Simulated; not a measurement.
# Direct or indirect: BN (F-43m)

```cif
data_structure
_symmetry_space_group_name_H-M 'F-43m'
_symmetry_Int_Tables_number 216
_cell_length_a 3.6150
_cell_length_b 3.6150
_cell_length_c 3.6150
_cell_angle_alpha 90.000
_cell_angle_beta 90.000
_cell_angle_gamma 90.000
_cell_volume 47.24
loop_
_atom_site_label
_atom_site_type_symbol
_atom_site_symmetry_multiplicity
_atom_site_Wyckoff_symbol
_atom_site_fract_x
_atom_site_fract_y
_atom_site_fract_z
_atom_site_occupancy
N1 N 4 c 0.25000 0.25000 0.25000 1
B1 B 4 a 0.00000 0.00000 0.00000 1
```

Method: PBE, independent particles, without spin-orbit coupling, line width 0.1 eV (Gaussian). The band structure gives a fundamental gap of 4.47 eV. The spectrum of vertical transitions near the edge:

```json
{"E (eV)": "4.02", "Im ε, E ∥ xyz": "0.00"}
{"E (eV)": "4.20", "Im ε, E ∥ xyz": "0.00"}
{"E (eV)": "4.38", "Im ε, E ∥ xyz": "0.00"}
{"E (eV)": "4.56", "Im ε, E ∥ xyz": "0.00"}
{"E (eV)": "4.74", "Im ε, E ∥ xyz": "0.00"}
{"E (eV)": "4.92", "Im ε, E ∥ xyz": "0.00"}
{"E (eV)": "5.10", "Im ε, E ∥ xyz": "0.00"}
{"E (eV)": "5.28", "Im ε, E ∥ xyz": "0.00"}
{"E (eV)": "5.46", "Im ε, E ∥ xyz": "0.00"}
{"E (eV)": "5.64", "Im ε, E ∥ xyz": "0.00"}
{"E (eV)": "5.82", "Im ε, E ∥ xyz": "0.00"}
{"E (eV)": "6.00", "Im ε, E ∥ xyz": "0.00"}
{"E (eV)": "6.18", "Im ε, E ∥ xyz": "0.00"}
{"E (eV)": "6.36", "Im ε, E ∥ xyz": "0.00"}
{"E (eV)": "6.54", "Im ε, E ∥ xyz": "0.00"}
{"E (eV)": "6.72", "Im ε, E ∥ xyz": "0.00"}
{"E (eV)": "6.90", "Im ε, E ∥ xyz": "0.00"}
{"E (eV)": "7.08", "Im ε, E ∥ xyz": "0.00"}
{"E (eV)": "7.26", "Im ε, E ∥ xyz": "0.00"}
{"E (eV)": "7.44", "Im ε, E ∥ xyz": "0.00"}
{"E (eV)": "7.62", "Im ε, E ∥ xyz": "0.00"}
{"E (eV)": "7.80", "Im ε, E ∥ xyz": "0.00"}
{"E (eV)": "7.98", "Im ε, E ∥ xyz": "0.00"}
{"E (eV)": "8.16", "Im ε, E ∥ xyz": "0.00"}
{"E (eV)": "8.34", "Im ε, E ∥ xyz": "0.00"}
{"E (eV)": "8.52", "Im ε, E ∥ xyz": "0.00"}
{"E (eV)": "8.70", "Im ε, E ∥ xyz": "0.03"}
{"E (eV)": "8.88", "Im ε, E ∥ xyz": "1.01"}
{"E (eV)": "9.06", "Im ε, E ∥ xyz": "2.02"}
{"E (eV)": "9.24", "Im ε, E ∥ xyz": "2.62"}
{"E (eV)": "9.42", "Im ε, E ∥ xyz": "3.74"}
{"E (eV)": "9.60", "Im ε, E ∥ xyz": "5.36"}
{"E (eV)": "9.78", "Im ε, E ∥ xyz": "7.33"}
{"E (eV)": "9.96", "Im ε, E ∥ xyz": "8.11"}
```

Is the gap direct or indirect, and about where do vertical transitions set in?

Indirect, by the band path, whose least direct gap is 8.83 eV. The curves fit this: they stay near zero above 4.47 eV and rise only from about 8.8 eV, though a forbidden direct transition would look alike. Lines are broadened by 0.1 eV, which spreads the edge, and phonons, which would give weak absorption from the fundamental gap up, are left out.

Wall times of the underlying runs (PBE, BN, 2 atoms, k-mesh 11×11×11, cutoff 420 eV), all on 4 threads of Intel Xeon at 2.50GHz (Skylake/Cascade Lake), shared host:

| run | dense mesh | wall time |
| --- | --- | --- |
| SCF and bands | – | 3.8 s |
| SCF and optical response | 12×12×12 | 10 s |

[Logs are printed without paths, hosts, clocks, repeated set-up lines and the standing remarks that a program may print on its own settings, such as how far it seeks lower states.]
